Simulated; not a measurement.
DFT, PBE, plane waves, the program's default PAW files, spin-polarised: Fe(100) slab of 4 layers, 1x1, C adatom, atoms displaced (Fe4C), unrelaxed, 5 atoms, spin-polarised from a ferromagnetic start (3 μB on Fe). Basis and mesh were picked for this test and aren't claimed converged.

| Property | Value |
|---|---|
| cell | 2.87, 2.87, 15.90 Å; 90, 90, 90° |
| distance to the nearest atom | 2.01 to 2.45 Å |
| task | single point |
| k mesh | 8×8×1 |
| hamiltonian.xc | pbe |
| kind of files | paw |
| scf.occupations.method | fermi_dirac |
| scf.occupations.width | 0.05 eV |
| output.forces | true |
| magnetization.spin_polarized | true |
| binding of workers (--pin) | off |
| k-point pools (--kpoint-pools) | 1 |
| memory maximum (--max-ram) | 8GiB |
| accuracy | medium (default) |
| basis.precision | auto (default) |
| basis.xc_grid | 2 (default) |
| scf.eigensolver.kind | auto (default) |
| scf.convergence.dr2_threshold | 1e-07 (default) |
| scf.lower_state_search | light (default) |
| k-points after symmetry (for each spin) | 34 |
| bands at the start | 48 |
| electrons | 68 |
| plane waves at Γ | 2545 |
| cutoff (eV) | 420 |
| FFT grid | 20×20×108 |
| symmetry operations | 1 |

One run each.

All on 4 threads. Base settings, kept where nothing else is said: scf.mixing.algorithm = auto (default), scf.mixing.preconditioner = auto (default), scf.algorithm = auto (default) (scf.mixing.beta, scf.mixing.ndim, scf.mixing.q_tf, scf.mixing.beta_mag not set). The settings tried:
- scf.algorithm = direct_min
- scf.mixing.algorithm = broyden, scf.mixing.preconditioner = kerker
- scf.mixing.ndim = 16
- scf.mixing.algorithm = anderson, scf.mixing.ndim = 16
- scf.mixing.algorithm = broyden, scf.mixing.beta = 0.1
- scf.mixing.algorithm = broyden, scf.mixing.preconditioner = none
- scf.mixing.algorithm = broyden, scf.mixing.preconditioner = kerker, scf.mixing.q_tf = 1.5 1/Å
- scf.mixing.algorithm = broyden, scf.mixing.beta_mag = 0.3
- scf.mixing.algorithm = broyden, scf.mixing.beta_mag = 2
- the base settings
- scf.mixing.algorithm = anderson, scf.mixing.ndim = 4
- scf.mixing.preconditioner = kerker
- scf.mixing.algorithm = broyden, scf.mixing.beta = 1
- scf.mixing.preconditioner = none
- scf.mixing.algorithm = msr1
- scf.mixing.preconditioner = kerker_dos
- scf.mixing.ndim = 4
- scf.mixing.algorithm = anderson
- scf.mixing.preconditioner = local_kerker
- scf.mixing.algorithm = broyden, scf.mixing.preconditioner = kerker, scf.mixing.q_tf = 0.5 1/Å
- scf.mixing.algorithm = broyden, scf.mixing.beta = 0.3
- scf.mixing.algorithm = anderson, scf.mixing.ndim = 1
- scf.mixing.algorithm = broyden, scf.mixing.beta = 0.7
- scf.mixing.algorithm = broyden
- scf.mixing.preconditioner = ldos

### Question
Predict which of these converge in the fewest SCF iterations (all cycles of the run, searches included).

### Answer
Fewest SCF iterations (all cycles of the run, searches included): scf.algorithm = direct_min (10). Most among those that reach the base run's result: scf.mixing.algorithm = broyden, scf.mixing.preconditioner = kerker (67). All converged.

| setting | SCF iterations (all cycles of the run, searches included) | applications of H to a band | end |
|---|---|---|---|
| scf.algorithm = direct_min | 10 | 675986 | converged |
| scf.mixing.algorithm = broyden, scf.mixing.beta = 0.7 | 15 | 99371 | converged |
| scf.mixing.ndim = 4 | 16 | 102760 | converged |
| scf.mixing.algorithm = broyden, scf.mixing.beta = 1 | 17 | 112824 | converged |
| scf.mixing.algorithm = broyden, scf.mixing.beta_mag = 0.3 | 17 | 98619 | converged |
| the base settings | 19 | 142283 | converged |
| scf.mixing.algorithm = msr1 | 19 | 142283 | converged |
| scf.mixing.preconditioner = local_kerker | 19 | 108100 | converged |
| scf.mixing.preconditioner = ldos | 19 | 142283 | converged |
| scf.mixing.ndim = 16 | 19 | 141776 | converged |
| scf.mixing.algorithm = broyden | 22 | 130971 | converged |
| scf.mixing.algorithm = anderson | 22 | 132227 | converged |
| scf.mixing.algorithm = broyden, scf.mixing.beta = 0.3 | 22 | 130971 | converged |
| scf.mixing.algorithm = anderson, scf.mixing.ndim = 16 | 22 | 131893 | converged |
| scf.mixing.algorithm = broyden, scf.mixing.preconditioner = none | 23 | 135599 | converged |
| scf.mixing.algorithm = anderson, scf.mixing.ndim = 4 | 24 | 134475 | converged |
| scf.mixing.algorithm = broyden, scf.mixing.preconditioner = kerker, scf.mixing.q_tf = 0.5 1/Å | 24 | 146329 | converged |
| scf.mixing.preconditioner = none | 25 | 132708 | converged |
| scf.mixing.algorithm = broyden, scf.mixing.beta_mag = 2 | 30 | 217884 | converged |
| scf.mixing.preconditioner = kerker | 37 | 185794 | converged |
| scf.mixing.algorithm = broyden, scf.mixing.preconditioner = kerker, scf.mixing.q_tf = 1.5 1/Å | 37 | 229499 | converged |
| scf.mixing.algorithm = anderson, scf.mixing.ndim = 1 | 38 | 159751 | converged |
| scf.mixing.algorithm = broyden, scf.mixing.beta = 0.1 | 42 | 240661 | converged |
| scf.mixing.preconditioner = kerker_dos | 51 | 278809 | converged |
| scf.mixing.algorithm = broyden, scf.mixing.preconditioner = kerker | 67 | 350694 | converged |

An iteration's cost differs between solvers, so these counts don't give the time.

Keys are those of the program.
